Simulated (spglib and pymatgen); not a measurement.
Simulated powder pattern, Cu Kα, λ = 1.54184 Å (kinematic, ideal powder, no thermal factors, no anomalous dispersion; the 14 strongest lines at most, above 1 %, up to 2θ = 90°):

| 2θ (°) | I/Imax (%) |
|---|---|
| 12.73 | 9.9 |
| 25.62 | 9.2 |
| 32.40 | 22 |
| 36.55 | 33 |
| 38.85 | 100 |
| 42.45 | 73 |
| 45.16 | 25 |
| 54.40 | 7.2 |
| 58.89 | 15 |
| 65.79 | 27 |
| 67.32 | 15 |
| 71.83 | 13 |
| 79.11 | 22 |
| 82.91 | 11 |

Problem. To which candidate does the pattern belong?
A. Hf6Ga16Ni7, Fm-3m (No. 225), a = b = c = 12.0453 Å, α = β = γ = 90.00°
B. Hf5NiSn3, P6₃/mcm (No. 193), a = b = 8.5838 Å, c = 5.8536 Å, α = β = 90.00°, γ = 120.00°
C. Hf9NiW4, P6₃/mmc (No. 194), a = b = 8.7217 Å, c = 8.4820 Å, α = β = 90.00°, γ = 120.00°
D. Hf2Ni2Sn, P4₂/mnm (No. 136), a = b = 7.0688 Å, c = 6.7870 Å, α = β = γ = 90.00°

Solution. A, Hf6Ga16Ni7, Fm-3m (No. 225), a = b = c = 12.0453 Å, α = β = γ = 90.00°

Other candidates: Hf9NiW4, DFT-relaxed, Materials Project mp-1192493; Hf5NiSn3, DFT-relaxed, Materials Project mp-1212523; Hf2Ni2Sn, DFT-relaxed, Materials Project mp-510041.

Structure: Materials Project mp-1193078, relaxed with DFT. (spglib and pymatgen; tolerance 0.01 Å.)
